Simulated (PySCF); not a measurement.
Gas-phase reaction: 2 SiH₂F + SiCl₃ = 2 SiHCl + 2 F + SiH₂Cl

Computed with PySCF (xtb for GFN2) and rigid-rotor harmonic-oscillator thermochemistry at 1 bar. † marks an energy on the PBE0/def2-TZVP geometry and frequencies; other levels use their own. MP2 and CCSD(T) freeze the core. 6-31G* has spherical d functions here. Open shells (unrestricted): SiH₂F (multiplicity 2), SiCl₃ (multiplicity 2), F (multiplicity 2), SiH₂Cl (multiplicity 2); the rest are closed-shell singlets. GFN2 has no spin-polarisation term. Spin-orbit splitting is ignored; it lowers the true energy and changes the entropy of F. B3LYP is the form with VWN-RPA correlation. SiH₂F, SiHCl, SiH₂Cl: computed as isolated molecules; such fragments, hydroxides, amides, oligomers or adducts are transient or little studied in the gas. MP2 isn't extrapolated to the basis-set limit. CCSD(T) isn't extrapolated to the basis-set limit.

```json
[
 {"level": "B3LYP/6-31G*", "ΔH°(298 K), kJ": "?"},
 {"level": "CCSD(T)/def2-SVP†", "ΔH°(298 K), kJ": "?"},
 {"level": "GFN2-xTB", "ΔH°(298 K), kJ": "859"},
 {"level": "MP2/def2-TZVPP†", "ΔH°(298 K), kJ": "1050"},
 {"level": "PBE/def2-SVP", "ΔH°(298 K), kJ": "?"},
 {"level": "PBE0/def2-SVP†", "ΔH°(298 K), kJ": "946"},
 {"level": "ωB97M-V/def2-TZVP†", "ΔH°(298 K), kJ": "?"},
 {"level": "ωB97X-V/def2-TZVP†", "ΔH°(298 K), kJ": "988"}
]
```

Q: What belongs in the gaps?

A: 
- B3LYP/6-31G*, ΔH°(298 K), kJ: 932
- CCSD(T)/def2-SVP†, ΔH°(298 K), kJ: 876
- PBE/def2-SVP, ΔH°(298 K), kJ: 991
- ωB97M-V/def2-TZVP†, ΔH°(298 K), kJ: 959
